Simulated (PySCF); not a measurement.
Gas-phase reaction: 4 HF + 5 Si → 4 SiH + SiF₄

Method: PySCF energies (xtb for GFN2) plus ideal-gas RRHO corrections (1 bar). Table values come from the NASA 1993 polynomials. † marks an energy on the PBE0/def2-TZVP geometry and frequencies; other levels use their own. Open shells (unrestricted): Si (multiplicity 3), SiH (multiplicity 2); the rest are closed-shell singlets. GFN2 has no spin-polarisation term. Spin-orbit splitting is ignored; it lowers the true energy and changes the entropy of Si, SiH. The table's entry may be an old estimate for SiH (not checked at source).

r2SCAN/def2-TZVP† gives ΔH°(298 K) = -1339.2 kJ.

### Question
What does GFN2-xTB give, and where does the table lie?

### Answer
GFN2-xTB: -1642.4 kJ. Table: -1268.1 kJ.
